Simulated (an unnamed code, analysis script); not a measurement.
**Easy axis and orbital moments of EuAl2Si2**

Wanted: the easy axis, the anisotropy energy and the orbital moments of EuAl2Si2, with the cost of each level.

Program: the unnamed code. Level of theory: PBEsol with U = 6 eV on Eu f (ortho-atomic projectors), PAW set soft_1 (files made for PBE). Results are calculated unless marked as measured.

This account leaves out most program logs.

### 1. The structure

It takes space group P-3m1 (No. 164, trigonal). The conventional cell has a = 4.181 Å, b = 4.181 Å, c = 7.259 Å, α = 90.00°, β = 90.00°, γ = 120.00°. Nearest to Eu lie 6 Si at 3.07 Å. Nearest to Al lie 4 Si at 2.54 to 2.67 Å. Nearest to Si lie 4 Al at 2.54 to 2.67 Å and 3 Eu at 3.07 Å. Farther neighbours are not listed.

### 2. Collinear start 1: ferro +

The order that a run ends on hangs on its start, so several orders are typed, some in doubled cells, and the lowest is carried on. The program's own search can turn an unstable start over.

input.yaml

```yaml
crystal:
  lattice:
    - [4.181, 0.0, 0.0]
    - [-2.0905, 3.6208522132, 0.0]
    - [0.0, 0.0, 7.259]
  atoms:
    - { symbol: Eu, position: [0.0, 0.0, 0.0], spin: 7.0 }
    - { symbol: Al, position: [0.3333333333, 0.6666666667, 0.6298] }
    - { symbol: Al, position: [0.6666666667, 0.3333333333, 0.3702] }
    - { symbol: Si, position: [0.3333333333, 0.6666666667, 0.2617] }
    - { symbol: Si, position: [0.6666666667, 0.3333333333, 0.7383] }
magnetization:
  spin_polarized: true
kpoints:
  mp_grid: { grid: [8, 8, 4] }
hamiltonian:
  xc: pbesol
  hubbard:
    projectors: ortho-atomic
    sites: [{ species: Eu, l: f, u_eff: 6.0 }]
  pseudopotentials: { kind: paw, paw: { folder: soft_1 }, xc_functional: pbe }
scf:
  occupations: { method: fermi_dirac, width: 0.05 }
  max_iter: 120
  convergence: { dr2_threshold: 1.0e-08 }
output:
  write_density: true
  write_potential: true
  elf: true
  volumetric_format: npy
```

The run is started by

```
$ dft run input.yaml --threads 2 --pin off --max-ram 5632MiB --backend cpu --events-out ev --progress --plain --runs-dir out
```

Wall time 24 s (2 threads of Arm Neoverse V1, shared host); peak memory 0.44 GiB.

It ends ferromagnetic, with 6.87 μB on the largest site.

### 3. Collinear start 2: antiferro q=(0,1/2,0) +-

The density is converged from the given moments; the state reached depends on that start.

input.yaml, the sections that differ from step 2:

```yaml
crystal:
  lattice:
    - [4.181, 0.0, 0.0]
    - [-4.181, 7.2417044264, 0.0]
    - [0.0, 0.0, 7.259]
  atoms:
    - { symbol: Eu, position: [0.0, 0.0, 0.0], spin: 7.0 }
    - { symbol: Eu, position: [0.0, 0.5, 0.0], spin: -7.0 }
    - { symbol: Al, position: [0.3333333333, 0.3333333334, 0.6298] }
    - { symbol: Al, position: [0.3333333333, 0.8333333333, 0.6298] }
    - { symbol: Al, position: [0.6666666667, 0.1666666666, 0.3702] }
    - { symbol: Al, position: [0.6666666667, 0.6666666666, 0.3702] }
    - { symbol: Si, position: [0.3333333333, 0.3333333334, 0.2617] }
    - { symbol: Si, position: [0.3333333333, 0.8333333333, 0.2617] }
    - { symbol: Si, position: [0.6666666667, 0.1666666666, 0.7383] }
    - { symbol: Si, position: [0.6666666667, 0.6666666666, 0.7383] }
kpoints:
  mp_grid: { grid: [8, 4, 4] }
# magnetization, hamiltonian, scf: as in step 2
# output: removed
```

Elapsed: 2.4 min, on 2 threads; peak memory 1.1 GiB.

It ends antiferromagnetic, with 6.87 μB on the largest site.

### 4. Which start is lowest

| typed order | atoms | final state | energy (meV/atom) | largest moment (μB) |
| --- | --- | --- | --- | --- |
| ferro + | 5 | ferromagnetic | 0.00 | 6.87 |
| antiferro q=(0,1/2,0) +- | 10 | antiferromagnetic | 1.09 | 6.87 |

The session goes on from the lowest state with moments found, typed ferro +.

Spin moment in the atom's sphere by atom:

| atom | spin moment in the atom's sphere (μB) |
| --- | --- |
| Eu1 | 6.87 |
| Al2 | -0.01 |
| Al3 | -0.01 |
| Si4 | -0.03 |
| Si5 | -0.03 |

Tables count atoms from 1; parts of the log count from 0.

### 5. The same state on a denser mesh

Levels at the Fermi energy are partly filled, so moments and energy differences can hang on the k-mesh, and the state is solved again on a denser one.

input.yaml, the sections that differ from step 3:

```yaml
crystal:
  lattice:
    - [4.181, 0.0, 0.0]
    - [-2.0905, 3.6208522132, 0.0]
    - [0.0, 0.0, 7.259]
  atoms:
    - { symbol: Eu, position: [0.0, 0.0, 0.0], spin: 6.87 }
    - { symbol: Al, position: [0.3333333333, 0.6666666667, 0.6298] }
    - { symbol: Al, position: [0.6666666667, 0.3333333333, 0.3702] }
    - { symbol: Si, position: [0.3333333333, 0.6666666667, 0.2617] }
    - { symbol: Si, position: [0.6666666667, 0.3333333333, 0.7383] }
kpoints:
  mp_grid: { grid: [11, 11, 6] }
basis:
  ecutwfc: 420.0
checkpoint:
  read: start
  write: ck
  compress: false
  write_wavefunctions: false
  write_every: 100000
# magnetization, hamiltonian, scf: as in step 3
```

The run is started by

```
$ dft run input.yaml --threads 4 --pin off --max-ram 11264MiB --backend cpu --events-out ev --progress --plain --runs-dir out
```

Run time: 8.6 s. Hardware: 4 threads; peak memory 0.73 GiB.

Spin moment in the atom's sphere by atom:

| atom | spin moment in the atom's sphere (μB) |
| --- | --- |
| Eu1 | 6.87 |
| Al2 | -0.01 |
| Al3 | -0.01 |
| Si4 | -0.02 |
| Si5 | -0.02 |

The run ends ferromagnetic, with a net moment of 7.03 μB a cell.

The folder named start holds the saved collinear state.

### 6. Moments along [001], mesh 8×8×4

Spin–orbit coupling ties the moments to the lattice. One self-consistent run is made for each direction, alike in all else, and the energies are subtracted.

input.yaml

```yaml
crystal:
  lattice:
    - [4.181, 0.0, 0.0]
    - [-2.0905, 3.6208522132, 0.0]
    - [0.0, 0.0, 7.259]
  atoms:
    - { symbol: Eu, position: [0.0, 0.0, 0.0], spin: 6.87, spin_axis: [0.0, 0.0, 1.0] }
    - { symbol: Al, position: [0.3333333333, 0.6666666667, 0.6298] }
    - { symbol: Al, position: [0.6666666667, 0.3333333333, 0.3702] }
    - { symbol: Si, position: [0.3333333333, 0.6666666667, 0.2617] }
    - { symbol: Si, position: [0.6666666667, 0.3333333333, 0.7383] }
kpoints:
  mp_grid: { grid: [8, 8, 4] }
hamiltonian:
  xc: pbesol
  hubbard:
    projectors: ortho-atomic
    sites: [{ species: Eu, l: f, u_eff: 6.0 }]
  pseudopotentials: { kind: paw_fr, paw: { folder: soft_1 }, xc_functional: pbe }
scf:
  occupations: { method: fermi_dirac, width: 0.05 }
  max_iter: 120
  convergence: { dr2_threshold: 1.0e-08 }
basis:
  ecutwfc: 420.0
magnetization:
  noncollinear: true
  spin_orbit: true
output:
  hubbard: { sites: [{ species: Eu, l: f }] }
  write_density: true
  write_potential: true
  elf: true
  volumetric_format: npy
```

The run is started by

```
$ dft run input.yaml --threads 2 --pin off --max-ram 5632MiB --backend cpu --events-out ev --progress --plain --runs-dir out
```

The job ended after 2.1 min (2 threads; peak memory 0.93 GiB).

It ends ferromagnetic, with 6.82 μB on the largest site.

Orbital moment of the d or f shell by atom:

| atom | x (μB) | y (μB) | z (μB) | size |
| --- | --- | --- | --- | --- |
| Eu1 | 0.0000 | 0.0000 | -0.0018 | 0.0018 |

### 7. Moments along [100], mesh 8×8×4

input.yaml: that of step 6 with these lines changed.

```diff
@@ -6,3 +6,3 @@
   atoms:
-    - { symbol: Eu, position: [0.0, 0.0, 0.0], spin: 6.87, spin_axis: [0.0, 0.0, 1.0] }
+    - { symbol: Eu, position: [0.0, 0.0, 0.0], spin: 6.87, spin_axis: [1.0, 0.0, 0.0] }
     - { symbol: Al, position: [0.3333333333, 0.6666666667, 0.6298] }
@@ -30,5 +30 @@
   hubbard: { sites: [{ species: Eu, l: f }] }
-  write_density: true
-  write_potential: true
-  elf: true
-  volumetric_format: npy
```

Wall time 4.5 min (2 threads); peak memory 1.4 GiB.

It ends ferromagnetic, with 6.82 μB on the largest site. The orbital moment of Eu no. 1 has a size of 0.0037 μB.

### 8. Moments along [120], mesh 8×8×4

input.yaml: that of step 7 with these lines changed.

```diff
@@ -6,3 +6,3 @@
   atoms:
-    - { symbol: Eu, position: [0.0, 0.0, 0.0], spin: 6.87, spin_axis: [1.0, 0.0, 0.0] }
+    - { symbol: Eu, position: [0.0, 0.0, 0.0], spin: 6.87, spin_axis: [0.0, 1.0, 0.0] }
     - { symbol: Al, position: [0.3333333333, 0.6666666667, 0.6298] }
```

It took 4.3 min on 2 threads; peak memory 1.4 GiB; 8.6 min of CPU time.

It ends ferromagnetic, with 6.82 μB on the largest site. The orbital moment of Eu no. 1 has a size of 0.0037 μB.

### 9. Moments 45 degrees from [001], mesh 8×8×4

input.yaml: that of step 8 with these lines changed.

```diff
@@ -6,3 +6,3 @@
   atoms:
-    - { symbol: Eu, position: [0.0, 0.0, 0.0], spin: 6.87, spin_axis: [0.0, 1.0, 0.0] }
+    - { symbol: Eu, position: [0.0, 0.0, 0.0], spin: 6.87, spin_axis: [0.707107, 0.0, 0.707107] }
     - { symbol: Al, position: [0.3333333333, 0.6666666667, 0.6298] }
```

Run time: 24 min. Hardware: 2 threads; peak memory 1.9 GiB.

The run was cut off at the time left to it in the session, and no result is taken from it.

### 10. Moments along [001], mesh 11×11×6

The anisotropy is a small difference of large sums over k, so the mesh is changed to 11×11×6.

input.yaml: that of step 9 with these lines changed.

```diff
@@ -6,3 +6,3 @@
   atoms:
-    - { symbol: Eu, position: [0.0, 0.0, 0.0], spin: 6.87, spin_axis: [0.707107, 0.0, 0.707107] }
+    - { symbol: Eu, position: [0.0, 0.0, 0.0], spin: 6.87, spin_axis: [0.0, 0.0, 1.0] }
     - { symbol: Al, position: [0.3333333333, 0.6666666667, 0.6298] }
@@ -12,3 +12,3 @@
 kpoints:
-  mp_grid: { grid: [8, 8, 4] }
+  mp_grid: { grid: [11, 11, 6] }
 hamiltonian:
```

It took 5 min on 2 threads; peak memory 1.4 GiB.

It ends ferromagnetic, with 6.82 μB on the largest site.

### 11. Moments 45 degrees from [001], mesh 11×11×6

input.yaml: that of step 10 with these lines changed.

```diff
@@ -6,3 +6,3 @@
   atoms:
-    - { symbol: Eu, position: [0.0, 0.0, 0.0], spin: 6.87, spin_axis: [0.0, 0.0, 1.0] }
+    - { symbol: Eu, position: [0.0, 0.0, 0.0], spin: 6.87, spin_axis: [0.707107, 0.0, 0.707107] }
     - { symbol: Al, position: [0.3333333333, 0.6666666667, 0.6298] }
```

The job ended after 24 min (2 threads; peak memory 4.3 GiB).

The run was cut off at the time left to it in the session, and no result is taken from it.

### 12. Force theorem on 11×11×6

The force theorem adds spin–orbit coupling to the states of one collinear run, with charge and longitudinal magnetisation frozen, and gives all directions at once.

input.yaml

```yaml
crystal:
  lattice:
    - [4.181, 0.0, 0.0]
    - [-2.0905, 3.6208522132, 0.0]
    - [0.0, 0.0, 7.259]
  atoms:
    - { symbol: Eu, position: [0.0, 0.0, 0.0], spin: 6.87 }
    - { symbol: Al, position: [0.3333333333, 0.6666666667, 0.6298] }
    - { symbol: Al, position: [0.6666666667, 0.3333333333, 0.3702] }
    - { symbol: Si, position: [0.3333333333, 0.6666666667, 0.2617] }
    - { symbol: Si, position: [0.6666666667, 0.3333333333, 0.7383] }
magnetization:
  spin_polarized: true
kpoints:
  mp_grid: { grid: [11, 11, 6] }
hamiltonian:
  xc: pbesol
  hubbard:
    projectors: ortho-atomic
    sites: [{ species: Eu, l: f, u_eff: 6.0 }]
  pseudopotentials: { kind: paw, paw: { folder: soft_1 }, xc_functional: pbe }
scf:
  occupations: { method: fermi_dirac, width: 0.05 }
  max_iter: 120
  convergence: { dr2_threshold: 1.0e-08 }
basis:
  ecutwfc: 420.0
output:
  eigenstates:
    nscf_kmesh: { grid: [11, 11, 6] }
    top_band: c50
    magnetocrystalline_anisotropy:
      directions:
        - [0.0, 0.0, 1.0]
        - [1.0, 0.0, 0.0]
        - [0.0, 1.0, 0.0]
        - [0.707107, 0.0, 0.707107]
checkpoint:
  read: start
```

Wall time 99 s (2 threads); peak memory 0.9 GiB.

magnetocrystalline_anisotropy.tsv:

```text
# direction_x	direction_y	direction_z	energy_mev	energy_tetrahedra_mev	beyond_first_order_mev	atom_0_mev	atom_1_mev	atom_2_mev	atom_3_mev	atom_4_mev	spread_mev	spread_tetrahedra_mev	orbital_0_along_direction_mub	orbital_1_along_direction_mub	orbital_2_along_direction_mub	orbital_3_along_direction_mub	orbital_4_along_direction_mub
# format = dft-magnetocrystalline-anisotropy/3
# nscf_kmesh_grid = 11 11 6
# nscf_kmesh_shift = 0 0 0
# n_bands = 66
# occupation_method = fermi_dirac
# smearing_width_ev = 0.05
# xc_rung = gga
# a1_ang = 4.181 0 0
# a2_ang = -2.0905 3.62085 0
# a3_ang = 0 0 7.259
# atom = 0 Eu 0 0 0
# atom = 1 Al 0.333333 0.666667 0.6298
# atom = 2 Al 0.666667 0.333333 0.3702
# atom = 3 Si 0.333333 0.666667 0.2617
# atom = 4 Si 0.666667 0.333333 0.7383
# kernel_functional = own
# kernel_scale = 1.03011
# goldstone_residual = 0.0235536
# bands_end_over_fermi_ev = 23.216
# easy_direction_run = 1
# easy_direction_tetrahedra = 1
0	0	1	0	0	0.101797	0	0	0	0	0	0	0	-0.0135804	-0.000195437	-0.000195437	7.39478e-05	7.39478e-05
1	0	0	-0.18519	-0.180408	0.0988164	-0.170328	-0.000561054	-0.000561054	-0.00406704	-0.00406704	0.0603526	0.0540379	-0.0153567	-0.000298261	-0.000298261	-0.000201236	-0.000201236
0	1	0	-0.185182	-0.180378	0.0988111	-0.17031	-0.000561108	-0.000561108	-0.00406757	-0.00406757	0.0622781	0.0526066	-0.0153565	-0.00029826	-0.00029826	-0.00020129	-0.00020129
0.707107	0	0.707107	-0.0935646	-0.0919374	0.098704	-0.0868909	-0.000254604	-0.000254604	-0.00193886	-0.00193886	0.0321322	0.057874	-0.0145002	-0.000248649	-0.000248649	-5.94403e-05	-5.94403e-05
```

### 13. Moments along [001], mesh 14×14×7

The anisotropy is a small difference of large sums over k, so the mesh is changed to 14×14×7.

input.yaml

```yaml
crystal:
  lattice:
    - [4.181, 0.0, 0.0]
    - [-2.0905, 3.6208522132, 0.0]
    - [0.0, 0.0, 7.259]
  atoms:
    - { symbol: Eu, position: [0.0, 0.0, 0.0], spin: 6.87, spin_axis: [0.0, 0.0, 1.0] }
    - { symbol: Al, position: [0.3333333333, 0.6666666667, 0.6298] }
    - { symbol: Al, position: [0.6666666667, 0.3333333333, 0.3702] }
    - { symbol: Si, position: [0.3333333333, 0.6666666667, 0.2617] }
    - { symbol: Si, position: [0.6666666667, 0.3333333333, 0.7383] }
kpoints:
  mp_grid: { grid: [14, 14, 7] }
hamiltonian:
  xc: pbesol
  hubbard:
    projectors: ortho-atomic
    sites: [{ species: Eu, l: f, u_eff: 6.0 }]
  pseudopotentials: { kind: paw_fr, paw: { folder: soft_1 }, xc_functional: pbe }
scf:
  occupations: { method: fermi_dirac, width: 0.05 }
  max_iter: 120
  convergence: { dr2_threshold: 1.0e-08 }
basis:
  ecutwfc: 420.0
magnetization:
  noncollinear: true
  spin_orbit: true
output:
  hubbard: { sites: [{ species: Eu, l: f }] }
```

Wall time 8.3 min (2 threads); peak memory 2.1 GiB.

It ends ferromagnetic, with 6.82 μB on the largest site.

The spin–orbit runs not shown (3) differ from those above in the direction alone.

### 14. Analysis

Directions (Cartesian, up to a sign that does not matter): [001] = (0, 0, 1); [100] = (1, 0, 0); [120] = (0, 1, 0); 45 degrees from [001] = (0.707, 0, 0.707).

Energies by direction:

| method | basis | mesh | smearing (eV) | E [001] (meV/cell) | E [100] (meV/cell) | E [120] (meV/cell) | E 45 degrees from [001] (meV/cell) | cost of the runs that converged (core minutes) |
| --- | --- | --- | --- | --- | --- | --- | --- | --- |
| self-consistent | PAW set soft_1 | 8x8x4 | 0.05 | 0 | -0.2527 | -0.2527 | - | 21.7 |
| self-consistent | PAW set soft_1 | 11x11x6 | 0.05 | 0 | -0.2424 | -0.2424 | - | 55.83 |
| force theorem | PAW set soft_1 | 11x11x6 | 0.05 | 0 | -0.1852 | -0.1852 | -0.0936 | 3.19 |
| self-consistent | PAW set soft_1 | 14x14x7 | 0.05 | 0 | -0.2398 | - | - | 56.16 |

Atoms are numbered from 1 in the order of the input (the log counts from 0); those that repeat these sizes, with either sign, are left out. Spin and orbital moments of the d and f shells:

| method | basis | mesh | direction | atom | shell spin along it (μB) | orbital moment along it (μB) |
| --- | --- | --- | --- | --- | --- | --- |
| self-consistent | PAW set soft_1 | 8x8x4 | [001] | Eu no. 1 | 6.875 | -0.0018 |
| self-consistent | PAW set soft_1 | 8x8x4 | [100] | Eu no. 1 | 6.875 | -0.0037 |
| self-consistent | PAW set soft_1 | 8x8x4 | [120] | Eu no. 1 | 6.875 | -0.0037 |
| self-consistent | PAW set soft_1 | 11x11x6 | [001] | Eu no. 1 | 6.877 | -6.00e-4 |
| self-consistent | PAW set soft_1 | 11x11x6 | [100] | Eu no. 1 | 6.877 | -0.0025 |
| self-consistent | PAW set soft_1 | 11x11x6 | [120] | Eu no. 1 | 6.877 | -0.0025 |
| self-consistent | PAW set soft_1 | 14x14x7 | [001] | Eu no. 1 | 6.876 | -9.00e-4 |
| self-consistent | PAW set soft_1 | 14x14x7 | [100] | Eu no. 1 | 6.876 | -0.0028 |

Not every level has a result for «45 degrees from [001]», so the reading below keeps to the other three directions.

### 15. Outcome

```
easy direction among those tried, spin–orbit part        : [100] and [120] (alike)
hardest less easiest direction, mesh 11x11x6             : 0.242 meV a cell of 5 atoms
orbital moment of Eu no. 1 along its axis, moments [100] : -0.0025 μB
```

The easy direction among those tried is [100] and [120], by 0.242 meV a cell against the hardest one tried, on the mesh 11x11x6. All levels agree on the spin–orbit part's easy direction. E([100]) − E([001]) runs from -0.253 to -0.185 meV over the levels, while their cost spans 3.2 to 56 core minutes. On the mesh 11x11x6 the force theorem gives 0.185 meV for E([001]) − E([100]) where self-consistent runs give 0.242, at 0.057 times their cost. The size of the anisotropy is not settled between the levels. The program marks its force-theorem result as in doubt. Under a U each direction can settle in its own orbital filling, and a small difference of fillings would enter these energies unseen. Only a few collinear orders of small cells were compared at the start, and the real order can be another. Magnetic dipole terms are not in these energies. Point dipoles of the size of the site spins, for a spherical sample, add -0.14 meV for «[100]» and -0.14 meV for «[120]» against «[001]», which leaves the lowest direction as it is. Energies are free energies at a smearing of 0.05 eV, and with partly filled levels differences shift, at times strongly, as the smearing goes to zero.

[Logs and program files are shortened in this print: banners, set-up blocks, solver, clock and traceback lines can be left out without a mark of their own.]

[Logs are printed without paths, hosts, clocks, repeated set-up lines and the standing remarks that a program may print on its own settings, such as how far it seeks lower states.]

[Hosts, paths, dates, database ids (printed as entryN), source tags and the programs' standing remarks are cut or masked in the printed files.]
